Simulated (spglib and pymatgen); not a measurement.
## Ag$_{2}$SeO$_{4}$ structure problem

```cif
data_Ag16O32Se8
_chemical_formula_sum 'Ag16 Se8 O32'
_space_group_name_H-M_alt 'Fddd :1'
_space_group_IT_number 70
_space_group_name_Hall 'F 2 2 -1d'
_cell_length_a 5.81995
_cell_length_b 11.09373
_cell_length_c 12.79749
_cell_angle_alpha 90.000
_cell_angle_beta 90.000
_cell_angle_gamma 90.000
loop_
_atom_site_label
_atom_site_type_symbol
_atom_site_symmetry_multiplicity
_atom_site_Wyckoff_symbol
_atom_site_fract_x
_atom_site_fract_y
_atom_site_fract_z
_atom_site_occupancy
Ag1 Ag 16 f 0.00000 0.19934 0.00000 1
Se1 Se 8 b 0.50000 0.50000 0.50000 1
O1 O 32 h 0.33973 0.08959 0.07465 1
```

Problem. List the strongest reflections for neutron radiation (λ = 1.5401 Å).

Solution. Simulated powder pattern, neutron, λ = 1.5401 Å (kinematic, ideal powder, no thermal factors, coherent scattering alone; the 30 strongest lines at most, above 1 %, up to 2θ = 90°):

```json
[
 {"2θ (°)": "18.54", "d (Å)": "4.781", "I/Imax (%)": "30", "hkl": "(111)"},
 {"2θ (°)": "27.10", "d (Å)": "3.286", "I/Imax (%)": "49", "hkl": "(113)"},
 {"2θ (°)": "29.42", "d (Å)": "3.032", "I/Imax (%)": "100", "hkl": "(131)"},
 {"2θ (°)": "33.80", "d (Å)": "2.649", "I/Imax (%)": "24", "hkl": "(202)"},
 {"2θ (°)": "37.59", "d (Å)": "2.390", "I/Imax (%)": "47", "hkl": "(222)"},
 {"2θ (°)": "43.12", "d (Å)": "2.096", "I/Imax (%)": "20", "hkl": "(044)"},
 {"2θ (°)": "44.21", "d (Å)": "2.047", "I/Imax (%)": "22", "hkl": "(151)"},
 {"2θ (°)": "45.80", "d (Å)": "1.979", "I/Imax (%)": "75", "hkl": "(135)"},
 {"2θ (°)": "47.41", "d (Å)": "1.916", "I/Imax (%)": "31", "hkl": "(242)"},
 {"2θ (°)": "53.18", "d (Å)": "1.720", "I/Imax (%)": "47", "hkl": "(206)"},
 {"2θ (°)": "53.78", "d (Å)": "1.703", "I/Imax (%)": "19", "hkl": "(331)"},
 {"2θ (°)": "53.85", "d (Å)": "1.701", "I/Imax (%)": "26", "hkl": "(244)"},
 {"2θ (°)": "57.79", "d (Å)": "1.594", "I/Imax (%)": "21", "hkl": "(333)"},
 {"2θ (°)": "58.44", "d (Å)": "1.578", "I/Imax (%)": "23", "hkl": "(137)"},
 {"2θ (°)": "59.13", "d (Å)": "1.561", "I/Imax (%)": "22", "hkl": "(260)"},
 {"2θ (°)": "60.38", "d (Å)": "1.531", "I/Imax (%)": "16", "hkl": "(315)"},
 {"2θ (°)": "64.68", "d (Å)": "1.439", "I/Imax (%)": "36", "hkl": "(173)"},
 {"2θ (°)": "66.90", "d (Å)": "1.397", "I/Imax (%)": "43", "hkl": "(066)"},
 {"2θ (°)": "67.52", "d (Å)": "1.386", "I/Imax (%)": "21", "hkl": "(048)"},
 {"2θ (°)": "71.10", "d (Å)": "1.324", "I/Imax (%)": "21", "hkl": "(404)"},
 {"2θ (°)": "71.31", "d (Å)": "1.321", "I/Imax (%)": "20", "hkl": "(317)"},
 {"2θ (°)": "73.42", "d (Å)": "1.288", "I/Imax (%)": "17", "hkl": "(424)"},
 {"2θ (°)": "78.14", "d (Å)": "1.222", "I/Imax (%)": "34", "hkl": "(371)"},
 {"2θ (°)": "82.07", "d (Å)": "1.173", "I/Imax (%)": "17", "hkl": "(177)"},
 {"2θ (°)": "82.68", "d (Å)": "1.166", "I/Imax (%)": "23", "hkl": "(284)"},
 {"2θ (°)": "84.42", "d (Å)": "1.146", "I/Imax (%)": "21", "hkl": "(2 2 10)"},
 {"2θ (°)": "84.89", "d (Å)": "1.141", "I/Imax (%)": "19", "hkl": "(357)"},
 {"2θ (°)": "86.34", "d (Å)": "1.126", "I/Imax (%)": "24", "hkl": "(462)"},
 {"2θ (°)": "89.58", "d (Å)": "1.093", "I/Imax (%)": "26", "hkl": "(0 10 2)"},
 {"2θ (°)": "89.88", "d (Å)": "1.090", "I/Imax (%)": "33", "hkl": "(1 3 11)"}
]
```

Structure: Materials Project mp-11641, relaxed with DFT. By spglib and pymatgen, symprec 0.01 Å.
